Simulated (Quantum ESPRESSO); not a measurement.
Space group R-3m, hexagonal axes (No. 166); a = 4.0526 Å, b = 4.0526 Å, c = 19.3270 Å, α = 90.00°, β = 90.00°, γ = 120.00°

```json
[
 {"atom": "Li", "site": "3b", "symmetry": "-3m", "x": "0.0000", "y": "0.0000", "z": "0.5000"},
 {"atom": "Se", "site": "6c", "symmetry": "3m", "x": "0.0000", "y": "0.0000", "z": "0.2493"},
 {"atom": "Y", "site": "3a", "symmetry": "-3m", "x": "0.0000", "y": "0.0000", "z": "0.0000"}
]
```
(The calculation used a cell of 4 atoms; values per cell refer to that cell.)

The PBEsol cell relaxed from Materials Project entry mp-15794 was given an isotropic strain of +1 % on all lattice vectors, and the atoms were relaxed again.

Problem. What does PBEsol (pw.x of Quantum ESPRESSO, ONCV potentials, without SOC) give for the electronic structure near the Fermi level?

Solution. The PBEsol gap is indirect, 1.45 eV, from 10 % of the way from Γ to X to F; the smallest direct gap is 2.62 eV. Another valence extremum on the path lies within 0.02 eV, too close to call. Spin-orbit splittings are left out.

The structure is a Materials Project entry; no match was found in the copy of COD used, and its stability was not checked.
